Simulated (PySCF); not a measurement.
Gas-phase reaction: 2 SiO(OH)₂ ⇌ Si₂O₂ + 2 O₂ + 4 H

Method: PySCF energies (xtb for GFN2) plus ideal-gas RRHO corrections (1 bar). † marks an energy on the PBE0/def2-TZVP geometry and frequencies; other levels use their own. Open shells (unrestricted): O₂ (multiplicity 3), H (multiplicity 2); the rest are closed-shell singlets. GFN2 has no spin-polarisation term. SiO(OH)₂, Si₂O₂: computed as isolated molecules; such fragments, hydroxides, amides, oligomers or adducts are transient or little studied in the gas. The harmonic model lacks anharmonicity and excited electronic states, which grow with temperature; levels with a mode under 35 cm⁻¹ are left out. Internal rotation in SiO(OH)₂ is treated as a harmonic vibration of one conformer, which makes the entropy rough.

```
level               ΔE electronic, kJ  ΔH°(298 K), kJ  ΔS°(298 K), J/K  ΔG°(2000 K), kJ
------------------  -----------------  --------------  ---------------  ---------------
GFN2-xTB                         3010            2907              556             1741
HF/def2-TZVP†                    1787            1681              556              520
PBE/def2-TZVP†                   2008            1903              556              741
PBE0/def2-SVP†                   1945            1840              556              678
PBE0/def2-TZVP                   2044            1938              556              776
ωB97X-V/def2-TZVP†               2073            1967              556              806
```
ΔH° is lowest at HF/def2-TZVP† and highest at GFN2-xTB. No reference value is set beside these.
